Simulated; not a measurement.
## Converging the plane-wave cutoff: Si (R3, 8 atoms in the cell)

```xyz
8
Lattice="4.7274 2.7294 1.8897 -4.7274 2.7294 1.8897 0.0000 -5.4587 1.8897" Properties=species:S:1:pos:R:3 pbc="T T T"
Si    -3.2988    -0.8338     2.3635
Si     3.2988     0.8338     3.3054
Si     2.3715    -2.4399     2.3635
Si    -2.3715     2.4399     3.3054
Si     0.9273     3.2738     2.3635
Si    -0.9273    -3.2738     3.3054
Si     0.0000     0.0000     4.0911
Si     0.0000     0.0000     1.6278
```

Computed with PBEsol, default PAW files made with PBE (plane waves).

Base settings: basis.ecutwfc = 420 eV; kpoints.mp_grid.grid = 6 6 6; hamiltonian.xc = pbesol; hamiltonian.pseudopotentials = {kind: paw} (the program's default PAW files); scf.occupations.method = gaussian; scf.occupations.width = 0.1 eV.

The second cell is the first with its lattice scaled by 0.98.

The mesh stays at the base's, so the ladder's end is converged at best in this setting alone.

The first pressure column holds the program's estimate of the finite-basis (Pulay) stress, which hides part of the cutoff error; the other is without it.

Only quantities that move along the ladder and can be compared are tabulated.

The count of work is k-points × plane waves × bands × iterations; it is no time. 

The starting cell comes from a database of computed structures (which also holds hypothetical and non-ambient phases and stackings), without a prior relaxation at this level. Its lattice was rescaled by up to half a per cent. One atom was moved a little off its site on purpose.

| basis.ecutwfc | free energy less the last step's (meV/atom) | energy of the compressed cell less the first (meV/atom) | pressure (GPa) | pressure without the Pulay estimate (GPa) | largest difference of a force vector from the last step's (eV/Å) | count of work / last |
|---|---|---|---|---|---|---|
| 145 eV | 323.30 | 26.96 | 0.92 | -1.92 | 0.173 | 0.055 |
| 170 eV | 236.82 | 24.11 | 0.22 | -3.01 | 0.116 | 0.067 |
| 190 eV | 176.45 | 18.77 | -0.37 | -3.53 | 0.099 | 0.085 |
| 210 eV | 124.72 | 14.81 | -0.95 | -3.76 | 0.084 | 0.093 |
| 230 eV | 84.68 | 11.59 | -1.50 | -3.75 | 0.054 | 0.11 |
| 250 eV | 57.18 | 7.95 | -1.98 | -3.60 | 0.022 | 0.12 |
| 295 eV | 22.59 | 5.75 | -2.24 | -3.11 | 0.002 | 0.16 |
| 335 eV | 8.17 | 5.75 | -2.22 | -2.70 | 0.004 | 0.19 |
| 380 eV | 1.66 | 5.65 | -2.24 | -2.39 | 0.002 | 0.23 |
| 420 eV | 0.35 | 5.51 | -2.26 | -2.29 | 0.000 | 0.27 |
| 460 eV | 0.18 | 5.49 | -2.27 | -2.27 | 0.000 | 0.31 |
| 505 eV | 0.16 | 5.49 | -2.27 | -2.27 | 0.000 | 0.35 |
| 565 eV | 0.09 | 5.49 | -2.27 | -2.27 | 0.000 | 0.42 |
| 630 eV | 0.03 | 5.48 | -2.27 | -2.27 | 0.000 | 0.50 |
| 735 eV | 0.02 | 5.48 | -2.27 | -2.27 | 0.000 | 0.62 |
| 840 eV | 0.01 | 5.48 | -2.27 | -2.27 | 0.000 | 0.76 |
| 1010 eV | 0.00 | 5.48 | -2.27 | -2.27 | 0.000 | 1.0 |

Coarsest basis.ecutwfc that holds the forces within 0.005 eV/Å of the last step, with all finer ones: 295 eV, at 0.16 of the last step's count of work; the step before is off by 0.022 eV/Å.

Coarsest basis.ecutwfc that holds the free energy within 5 meV/atom of the last step, with all finer ones: 380 eV, at 0.23 of the last step's count of work; the step before is off by 8.2 meV/atom.

Coarsest basis.ecutwfc that holds the pressure within 0.1 GPa of the last step, with all finer ones: 295 eV, at 0.16 of the last step's count of work; the step before is off by 0.29 GPa.

The energy difference between the two cells stays within 1 meV/atom of the last step's from 295 eV on, the total only from 420 eV on: much of the error is common to both cells and cancels.

Keys are those of the program.
